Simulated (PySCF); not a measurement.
Gas-phase reaction: SiH2Cl2 = SiHCl + HCl

Method: PySCF energies plus ideal-gas RRHO corrections (1 bar). † marks an energy on the PBE0/def2-TZVP geometry and frequencies; other levels use their own. 6-31G* has spherical d functions here. All species are closed-shell singlets. B3LYP is the form with VWN-RPA correlation. SiHCl: computed as isolated molecules; such fragments, hydroxides, amides, oligomers or adducts are transient or little studied in the gas. The harmonic model lacks anharmonicity and excited electronic states, which grow with temperature; levels with a mode under 35 cm⁻¹ are left out.

ΔH° and ΔS° at 298 K: B3LYP/6-31G* 266 kJ, 151 J/K; HF/6-31G* 278 kJ, 153 J/K; HF/def2-TZVP† 281 kJ, 151 J/K.

**Question.** With the heat capacities included, give log10 K (1 bar) at 500, 600, 1200, 1400, 2500 K from B3LYP/6-31G*, HF/6-31G*, HF/def2-TZVP†.

**Answer.** 
```csv
T (K),B3LYP/6-31G*,HF/6-31G*,HF/def2-TZVP†
500,-19.8,-21.0,-21.5
600,-15.2,-16.2,-16.6
1200,-3.7,-4.1,-4.4
1400,-2.1,-2.4,-2.7
2500,2.1,1.9,1.7
```
